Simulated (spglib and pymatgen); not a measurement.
Simulated powder pattern, Co Kα, λ = 1.79026 Å (kinematic, ideal powder, no thermal factors, no anomalous dispersion; the 14 strongest lines at most, above 1 %, up to 2θ = 90°):

```
2θ (°)  I/Imax (%)
------  ----------
22.45           62
24.19           69
26.51           52
26.80           97
26.82           18
34.29          100
36.18           55
38.31           39
40.71           18
41.53           58
44.97           19
47.20           28
47.38           19
55.23           17
```

To which candidate does the pattern belong?
(A) TlCr3Se5, C2/m (No. 12), a = 20.3717 Å, b = 3.7091 Å, c = 12.7338 Å, α = γ = 90.00°, β = 122.40°
(B) TlCr3O8, C2/m (No. 12), a = 8.5858 Å, b = 5.4561 Å, c = 15.5159 Å, α = γ = 90.00°, β = 95.62°
(C) Nb2Tl2O7, Fd-3m, origin choice 1 (No. 227), a = b = c = 10.7740 Å, α = β = γ = 90.00°
(D) TlCr3S5, C2/m (No. 12), a = 19.5170 Å, b = 3.5034 Å, c = 12.0933 Å, α = γ = 90.00°, β = 122.40°

B, TlCr3O8, C2/m (No. 12), a = 8.5858 Å, b = 5.4561 Å, c = 15.5159 Å, α = γ = 90.00°, β = 95.62°

Other candidates: Nb2Tl2O7, DFT-relaxed, Materials Project mp-33658; TlCr3S5, DFT-relaxed, Materials Project mp-542443; TlCr3Se5, DFT-relaxed, Materials Project mp-1190043.

Coordinates from mp-561221 of the Materials Project (computed, not measured). By spglib and pymatgen, symprec 0.01 Å.
